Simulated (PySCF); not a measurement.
Gas-phase reaction: 2 B3O3H3 + 6 F2 = 3 BF3.H2O + B3O3F3

Method: PySCF energies plus ideal-gas RRHO corrections (1 bar). † marks an energy on the PBE0/def2-TZVP geometry and frequencies; other levels use their own. 6-31G* has spherical d functions here. All species are closed-shell singlets. B3LYP is the form with VWN-RPA correlation. Adducts (BF3.H2O) have no counterpoise correction, and HF, PBE, BLYP, B3LYP and PBE0 lack dispersion. BF3.H2O: computed as isolated molecules; such fragments, hydroxides, amides, oligomers or adducts are transient or little studied in the gas.

B3LYP/6-31G* gives ΔH°(298 K) = -4053 kJ.

Question: What do r2SCAN/def2-TZVP†, PBE0/def2-SVP†, ωB97X-V/def2-TZVP† give?

Answer: r2SCAN/def2-TZVP†: -4237 kJ; PBE0/def2-SVP†: -4324 kJ; ωB97X-V/def2-TZVP†: -4192 kJ. For scale, ΔH°(298 K) is -4053 kJ at this level, -4246 kJ at ωB97M-V/def2-TZVP†, and runs from -4503 to -3085 kJ over the 18 levels computed († marks an energy on the PBE0/def2-TZVP geometry).
